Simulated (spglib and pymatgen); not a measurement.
Simulated powder pattern, Fe Kα, λ = 1.93735 Å (kinematic, ideal powder, no thermal factors, no anomalous dispersion; the 14 strongest lines at most, above 1 %, up to 2θ = 90°):

| 2θ (°) | I/Imax (%) |
|---|---|
| 12.79 | 38 |
| 38.35 | 34 |
| 42.73 | 14 |
| 46.58 | 85 |
| 52.92 | 22 |
| 55.19 | 17 |
| 55.72 | 9.7 |
| 58.58 | 100 |
| 60.90 | 57 |
| 65.04 | 7.3 |
| 74.15 | 7.8 |
| 80.44 | 15 |
| 80.69 | 17 |
| 81.57 | 17 |

**Question.** Which structure gives this pattern?
(A) Tb(CoB)2, I4/mmm (No. 139), a = b = 3.5378 Å, c = 9.4347 Å, α = β = γ = 90.00°
(B) Pr(CoB)2, I4/mmm (No. 139), a = b = 3.5730 Å, c = 10.0703 Å, α = β = γ = 90.00°
(C) Co(BMo)2, Immm (No. 71), a = 3.1549 Å, b = 4.5429 Å, c = 7.0799 Å, α = β = γ = 90.00°
(D) VCoB3, Cmcm (No. 63), a = 2.9926 Å, b = 17.3906 Å, c = 2.9658 Å, α = β = γ = 90.00°

**Answer.** D, VCoB3, Cmcm (No. 63), a = 2.9926 Å, b = 17.3906 Å, c = 2.9658 Å, α = β = γ = 90.00°

Other candidates: Pr(CoB)2, DFT-relaxed, Materials Project mp-4322; Tb(CoB)2, DFT-relaxed, Materials Project mp-3893; Co(BMo)2, DFT-relaxed, Materials Project mp-1069105.

Structure: Materials Project mp-10057, relaxed with DFT. Worked out with spglib and pymatgen to 0.01 Å.
